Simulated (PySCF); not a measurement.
Gas-phase reaction: ZrCl4.H2O + H2O → ZrO2 + 4 HCl

Energies from PySCF, thermal terms from the rigid-rotor harmonic-oscillator model, ideal gas at 1 bar. † marks an energy on the PBE0/def2-TZVP geometry and frequencies; other levels use their own. MP2 freezes the core. All species are closed-shell singlets. Zr: scalar-relativistic def2 core potential, no spin-orbit coupling. Adducts (ZrCl4.H2O) have no counterpoise correction, and HF, PBE, BLYP, B3LYP and PBE0 lack dispersion. ZrCl4.H2O: computed as isolated molecules; such fragments, hydroxides, amides, oligomers or adducts are transient or little studied in the gas. MP2 isn't extrapolated to the basis-set limit.

PBE0/def2-QZVP† gives ΔH°(298 K) = 757 kJ.

Problem. What do MP2/def2-SVP†, PBE/def2-SVP, MP2/def2-TZVPP† give?

Solution. MP2/def2-SVP†: 733 kJ; PBE/def2-SVP: 745 kJ; MP2/def2-TZVPP†: 730 kJ. For scale, ΔH°(298 K) is 757 kJ at this level, 784 kJ at ωB97M-V/def2-TZVP†, and runs from 659 to 1161 kJ over the 17 levels computed.
